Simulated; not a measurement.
composition LaCl3, cell La16Cl48, held well above this temperature first [in the run: it was liquid; mean temperature 1293 K (target 1220 K); density 2.90 g/cm³; Γ point only, which a denser mesh shifts by 0.0 GPa in pressure and 0.00 eV/Å in forces]. The atoms began on random sites, so units and networks may differ from a laboratory melt's. Bonds are counted up to Cl-La 3.98 Å.

### Question
What distribution of La-Cl-La angles does r2SCAN give?

### Answer
mean 114°, standard deviation 22°.
(angle (°), p (1/°)): (34.5, 0.0000); (37.5, 0.0000); (40.5, 0.0000); (43.5, 0.0000); (46.5, 0.0000); (49.5, 0.0000); (52.5, 0.0000); (55.5, 0.0000); (58.5, 0.0000); (61.5, 0.0000); (64.5, 0.0000); (67.5, 0.0002); (70.5, 0.0003); (73.5, 0.0010); (76.5, 0.0029); (79.5, 0.0041); (82.5, 0.0071); (85.5, 0.0093); (88.5, 0.0132); (91.5, 0.0176); (94.5, 0.0204); (97.5, 0.0206); (100.5, 0.0194); (103.5, 0.0210); (106.5, 0.0208); (109.5, 0.0168); (112.5, 0.0148); (115.5, 0.0127); (118.5, 0.0135); (121.5, 0.0137); (124.5, 0.0115); (127.5, 0.0105); (130.5, 0.0094); (133.5, 0.0094); (136.5, 0.0091); (139.5, 0.0090); (142.5, 0.0073); (145.5, 0.0062); (148.5, 0.0057); (151.5, 0.0059); (154.5, 0.0040); (157.5, 0.0040); (160.5, 0.0036); (163.5, 0.0025); (166.5, 0.0019); (169.5, 0.0019); (172.5, 0.0014); (175.5, 0.0005); (178.5, 0.0001)
